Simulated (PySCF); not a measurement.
Computed shifts of a molecule C9H14O2, PySCF with PBE0/pcSseg-1, GIAO, gas phase, equivalent atoms averaged, in ppm (number of nuclei): ¹³C: 170.7 (1), 155.7 (1), 148.1 (1), 134.9 (1), 122.1 (1), 80.6 (1), 33.9 (1), 23.9 (1), 23.4 (1). ¹H: 6.76 (1), 6.37 (1), 6.19 (1), 5.71 (2), 2.20 (3), 2.00 (3), 1.57 (3). References: ¹³C against TMS (σ = 186.3 ppm); ¹⁷O against H2O (σ = 334.2 ppm); ¹H against TMS (σ = 31.56 ppm), references at their B3LYP-D3(BJ)/def2-TZVP geometries, non-relativistic. The structure is a stationary point at PBE0-D3(BJ)/def2-SVP. The values are those of a single conformer.

Problem. Pick the molecule that these values belong to.
(A) COc1ccc(C(C)(C)C)o1
(B) C=CC(C)(C)OC(=O)C(=C)C
(C) C=CC(=O)OC1CCCCC1
(D) COc1cc(C(C)(C)C)co1

Solution. B, C=CC(C)(C)OC(=O)C(=C)C
